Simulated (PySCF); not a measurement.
Gas-phase reaction: 6 HBO2 + 2 B = 2 B(OH)3 + 3 B2O2

Computed with PySCF and rigid-rotor harmonic-oscillator thermochemistry at 1 bar. † marks an energy on the PBE0/def2-TZVP geometry and frequencies. CCSD(T) freezes the core. Open shells (unrestricted): B (multiplicity 2, electronic degeneracy 6); the rest are closed-shell singlets. Spin-orbit splitting is ignored; it lowers the true energy and changes the entropy of B. CCSD(T) isn't extrapolated to the basis-set limit; its ΔH°(298 K) is -1250.5 kJ in def2-SVP and -1209.1 kJ in def2-TZVPP. The harmonic model lacks anharmonicity and excited electronic states, which grow with temperature; levels with a mode under 35 cm⁻¹ are left out. Internal rotation in B(OH)3 is treated as a harmonic vibration of one conformer, which makes the entropy rough. Warning, large T1 diagnostic: B2O2 (CCSD(T)/def2-SVP†).

```json
[
 {"level": "BLYP/def2-TZVP†", "ΔE electronic, kJ": "-1231", "ΔH°(298 K), kJ": "-1196", "ΔS°(298 K), J/K": "-480", "ΔG°(1200 K), kJ": "-629"},
 {"level": "CCSD(T)/def2-SVP†", "ΔE electronic, kJ": "-1285", "ΔH°(298 K), kJ": "-1251", "ΔS°(298 K), J/K": "-480", "ΔG°(1200 K), kJ": "-684"},
 {"level": "HF/def2-TZVP†", "ΔE electronic, kJ": "-1018", "ΔH°(298 K), kJ": "-983", "ΔS°(298 K), J/K": "-480", "ΔG°(1200 K), kJ": "-416"},
 {"level": "r2SCAN/def2-TZVP†", "ΔE electronic, kJ": "-1281", "ΔH°(298 K), kJ": "-1247", "ΔS°(298 K), J/K": "-480", "ΔG°(1200 K), kJ": "-680"},
 {"level": "ωB97X-V/def2-TZVP†", "ΔE electronic, kJ": "-1267", "ΔH°(298 K), kJ": "-1232", "ΔS°(298 K), J/K": "-480", "ΔG°(1200 K), kJ": "-665"}
]
```
ΔH° is lowest at CCSD(T)/def2-SVP† and highest at HF/def2-TZVP†. No reference value is set beside these.
